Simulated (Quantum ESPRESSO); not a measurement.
CaPbF6 (Fm-3m) under strain

```yaml
crystal:
  lattice:
    - [0.00000, 4.31698, 4.31698]
    - [4.31698, 0.00000, 4.31698]
    - [4.31698, 4.31698, 0.00000]
  atoms:
    - { symbol: Ca, position: [0.50000, 0.50000, 0.50000] }
    - { symbol: Pb, position: [0.00000, 0.00000, 0.00000] }
    - { symbol: F, position: [0.76012, 0.76012, 0.23988] }
    - { symbol: F, position: [0.23988, 0.23988, 0.76012] }
    - { symbol: F, position: [0.23988, 0.76012, 0.76012] }
    - { symbol: F, position: [0.76012, 0.23988, 0.23988] }
    - { symbol: F, position: [0.76012, 0.23988, 0.76012] }
    - { symbol: F, position: [0.23988, 0.76012, 0.23988] }
```
The cell comes from the Materials Project (a computed structure). It is CaPbF6 in Fm-3m; whether this form has been observed was not checked. Stability against distortions was not tested. Forces on the atoms reach 0.33 eV/Å at this level.

Isotropic strain: all lattice vectors are scaled together, so the volume changes by about three times as much; fractional positions kept.

Method: field gradients by a PBE PAW density (pw.x of a modified build of Quantum ESPRESSO, JTH datasets) with the all-electron reconstruction of Petrilli and co-workers, 22.5 Ha, k-mesh 5×5×5 through Γ. Values are those of the named site's first atom. Cores are frozen. Against all-electron runs on small test molecules, this scheme's |Vzz| missed by −6 to +4 % (−29 % in KF) on F. Ca, Pb had no test against all-electron runs. Spin–orbit coupling is left out, a limit on Pb.

Unchanged cell: Vzz F (a.u.) = 1.545.

Problem. How do these values move along the path (lattice scale factor: 0.98, 1.02)?

Solution. 
| lattice scale factor | Vzz F (a.u.) |
|---|---|
| 0.98 | 1.429 |
| 1 | 1.545 |
| 1.02 | 1.653 |
